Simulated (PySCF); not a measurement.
Gas-phase reaction: SnCl3 + 3 H → SnH2Cl2 + HCl

Method: PySCF energies (xtb for GFN2) plus ideal-gas RRHO corrections (1 bar). † marks an energy on the PBE0/def2-TZVP geometry and frequencies; other levels use their own. MP2 freezes the core. Open shells (unrestricted): SnCl3 (multiplicity 2), H (multiplicity 2); the rest are closed-shell singlets. GFN2 has no spin-polarisation term. Sn: scalar-relativistic def2 core potential, no spin-orbit coupling. SnCl3, SnH2Cl2: computed as isolated molecules; such fragments, hydroxides, amides, oligomers or adducts are transient or little studied in the gas. MP2 isn't extrapolated to the basis-set limit; its ΔH°(298 K) is -598.8 kJ in def2-SVP and -627.4 kJ in def2-TZVPP. The harmonic model lacks anharmonicity and excited electronic states, which grow with temperature; levels with a mode under 35 cm⁻¹ are left out. Soft modes under 120 cm⁻¹ make the harmonic entropy rough for SnCl3, SnH2Cl2.

```
level            ΔE electronic, kJ  ΔH°(298 K), kJ  ΔS°(298 K), J/K  ΔG°(1600 K), kJ
---------------  -----------------  --------------  ---------------  ---------------
GFN2-xTB                      -688            -658             -200             -306
MP2/def2-TZVPP†               -667            -627             -194             -280
PBE/def2-TZVP†                -647            -607             -194             -260
PBE0/def2-QZVP†               -666            -627             -194             -280
PBE0/def2-TZVP                -662            -623             -194             -275
LDA/def2-TZVP†                -729            -690             -194             -343
```
ΔH° is lowest at LDA/def2-TZVP† and highest at PBE/def2-TZVP†. No reference value is set beside these.
